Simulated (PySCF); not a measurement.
Gas-phase reaction: AlCl3 → Al + 3 Cl

Computed with PySCF and rigid-rotor harmonic-oscillator thermochemistry at 1 bar. 'Table' is the NASA 1993 thermochemical table (part measured, part estimated). † marks an energy on the PBE0/def2-TZVP geometry and frequencies; other levels use their own. CCSD(T) freezes the core. Open shells (unrestricted): Al (multiplicity 2), Cl (multiplicity 2); the rest are closed-shell singlets. Spin-orbit splitting is ignored; it lowers the true energy and changes the entropy of Al, Cl. CCSD(T) isn't extrapolated to the basis-set limit. The table's entry may be an old estimate for AlCl3 (not checked at source).

```tsv
level	ΔH°(298 K), kJ
table	1278.2
CCSD(T)/def2-TZVPP†	?
PBE/def2-SVP	?
PBE/def2-TZVP†	1279.6
r2SCAN/def2-TZVP†	?
ωB97X-V/def2-TZVP†	1296.3
```

**Question.** Complete the blanks.

**Answer.** 
- CCSD(T)/def2-TZVPP†, ΔH°(298 K), kJ: 1248.5
- PBE/def2-SVP, ΔH°(298 K), kJ: 1285.9
- r2SCAN/def2-TZVP†, ΔH°(298 K), kJ: 1310.9
